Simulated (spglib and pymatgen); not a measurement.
## Sr$_{5}$Pt$_{4}$ in Pnma

Space group Pnma (No. 62); a = 7.896 Å, b = 15.734 Å, c = 8.223 Å, α = β = γ = 90.00°

```
atom  site  symmetry       x       y       z
----  ----  --------  ------  ------  ------
Sr      8d         1  0.1572  0.6212  0.3279
Sr      8d         1  0.4986  0.0953  0.3189
Sr      4c       .m.  0.1843  0.2500  0.4869
Pt      8d         1  0.1684  0.0395  0.5300
Pt      4c       .m.  0.0519  0.2500  0.8986
Pt      4c       .m.  0.2983  0.2500  0.1308
```

**Question.** Generate every atomic position in the conventional cell.

**Answer.** 36 atoms, in fractional coordinates:

```tsv
atom	x	y	z
Sr	0.1572	0.6212	0.3279
Sr	0.1572	0.8788	0.3279
Sr	0.3428	0.1212	0.8279
Sr	0.3428	0.3788	0.8279
Sr	0.6572	0.6212	0.1721
Sr	0.6572	0.8788	0.1721
Sr	0.8428	0.1212	0.6721
Sr	0.8428	0.3788	0.6721
Sr	0.0014	0.5953	0.8189
Sr	0.0014	0.9047	0.8189
Sr	0.4986	0.0953	0.3189
Sr	0.4986	0.4047	0.3189
Sr	0.5014	0.5953	0.6811
Sr	0.5014	0.9047	0.6811
Sr	0.9986	0.0953	0.1811
Sr	0.9986	0.4047	0.1811
Sr	0.1843	0.2500	0.4869
Sr	0.3157	0.7500	0.9869
Sr	0.6843	0.2500	0.0131
Sr	0.8157	0.7500	0.5131
Pt	0.1684	0.0395	0.5300
Pt	0.1684	0.4605	0.5300
Pt	0.3316	0.5395	0.0300
Pt	0.3316	0.9605	0.0300
Pt	0.6684	0.0395	0.9700
Pt	0.6684	0.4605	0.9700
Pt	0.8316	0.5395	0.4700
Pt	0.8316	0.9605	0.4700
Pt	0.0519	0.2500	0.8986
Pt	0.4481	0.7500	0.3986
Pt	0.5519	0.2500	0.6014
Pt	0.9481	0.7500	0.1014
Pt	0.2017	0.7500	0.6308
Pt	0.2983	0.2500	0.1308
Pt	0.7017	0.7500	0.8692
Pt	0.7983	0.2500	0.3692
```

Structure: Materials Project mp-1203497, relaxed with DFT. Analysis: spglib and pymatgen, 0.01 Å.
